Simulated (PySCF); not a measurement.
Gas-phase reaction: 3 H3SiOH + SiO = 2 O2 + 4 SiH3

Method: PySCF energies plus ideal-gas RRHO corrections (1 bar). † marks an energy on the PBE0/def2-TZVP geometry and frequencies; other levels use their own. 6-31G* has spherical d functions here. Open shells (unrestricted): O2 (multiplicity 3), SiH3 (multiplicity 2); the rest are closed-shell singlets. H3SiOH: computed as isolated molecules; such fragments, hydroxides, amides, oligomers or adducts are transient or little studied in the gas.

PBE0/def2-SVP† gives ΔH°(298 K) = 1455 kJ.

Question: What do HF/6-31G*, PBE/def2-TZVP†, ωB97X-V/def2-TZVP† give?

Answer: HF/6-31G*: 1285 kJ; PBE/def2-TZVP†: 1533 kJ; ωB97X-V/def2-TZVP†: 1628 kJ. For scale, ΔH°(298 K) is 1455 kJ at this level, 1700 kJ at ωB97M-V/def2-TZVP†, and runs from 1285 to 2297 kJ over the 20 levels computed.
